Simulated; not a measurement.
System: CH3Si, net charge -1, singlet state. It need not be the lowest isomer of its formula. Whether it binds its extra electron was not tested at this geometry. 
Coordinates optimised at B3LYP-D3(BJ)/def2-TZVP:
```xyz
5

C     -1.2522     0.0856    -0.0446
Si     0.4616     0.0157     0.0153
H     -1.7247    -0.9109    -0.0361
H      1.5021    -1.0964     0.0780
H      1.2737     1.2742     0.0118
```
Charge -1, spin multiplicity 1.

Basis-set convergence of Hartree-Fock and MP2 correlation energies (hartree) with the program. Correlated levels leave the core frozen unless marked. No spin-orbit coupling. Non-relativistic. This anion needs diffuse functions, which these sets lack.

The Hartree-Fock reference is unstable (checked in the largest basis), which strains HF and MP2. The T1 diagnostic of CCSD in the largest basis is 0.025, which is high, so the coupled-cluster rows are less sure than usual.

```json
[
 {"basis": "cc-pV(D+d)Z", "functions": "52", "E(HF)": "-328.40926", "E(corr, MP2)": "-0.25174"},
 {"basis": "cc-pV(T+d)Z", "functions": "111", "E(HF)": "-328.43568", "E(corr, MP2)": "-0.30895"},
 {"basis": "cc-pV(Q+d)Z", "functions": "209", "E(HF)": "…", "E(corr, MP2)": "…"}
]
```

Q: Some entries are withheld; supply them.

A: 
- cc-pV(Q+d)Z, E(HF): -328.44588
- cc-pV(Q+d)Z, E(corr, MP2): -0.32947
